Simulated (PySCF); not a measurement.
The same groups moved round the core (butadiene amino+boryl). Isolated molecules, 0 K electronic values unless said otherwise. One relaxed conformer stands for each flexible species; it need not be the lowest. Strings in code marks are SMILES.

The LUMO from two functionals at the same geometries (PBE0-D4/def2-TZVP), both in PySCF: PBE-D3(BJ)/def2-TZVP and PBE0-D4/def2-TZVP. 

```json
[
 {"species": "`BC(C(=C)N)=C`", "PBE-D3(BJ)/def2-TZVP (eV)": "-2.92"},
 {"species": "`C(=C\\N)/C(B)=C`", "PBE-D3(BJ)/def2-TZVP (eV)": "-2.58"},
 {"species": "`BC(=C)/C=C\\N`", "PBE-D3(BJ)/def2-TZVP (eV)": "-2.71"},
 {"species": "`B/C(C=C)=C/N`", "PBE-D3(BJ)/def2-TZVP (eV)": "-1.87"},
 {"species": "`C(/N)=C(\\C=C)B`", "PBE-D3(BJ)/def2-TZVP (eV)": "-2.33"},
 {"species": "`B/C=C(/N)C=C`", "PBE-D3(BJ)/def2-TZVP (eV)": "-2.59"},
 {"species": "`B/C=C(\\N)C=C`", "PBE-D3(BJ)/def2-TZVP (eV)": "-2.84"},
 {"species": "`B/C=C/C(=C)N`", "PBE-D3(BJ)/def2-TZVP (eV)": "-3.07"},
 {"species": "`B/C=C/C=C/N`", "PBE-D3(BJ)/def2-TZVP (eV)": "-2.32"},
 {"species": "`B/C=C/C=C\\N`", "PBE-D3(BJ)/def2-TZVP (eV)": "-2.55"}
]
```

Task: What does PBE0-D4/def2-TZVP give for each?

Result: 
- `BC(C(=C)N)=C`: -1.99
- `C(=C\N)/C(B)=C`: -1.66
- `BC(=C)/C=C\N`: -1.76
- `B/C(C=C)=C/N`: -0.94
- `C(/N)=C(\C=C)B`: -1.42
- `B/C=C(/N)C=C`: -1.73
- `B/C=C(\N)C=C`: -1.99
- `B/C=C/C(=C)N`: -2.21
- `B/C=C/C=C/N`: -1.50
- `B/C=C/C=C\N`: -1.73
Over these rows, drawn at random from the members with no instability flagged (it was tested for open shells, ions and some series alone), PBE minus PBE0-D4: mean -0.88 eV, from -0.94 eV to -0.81 eV.
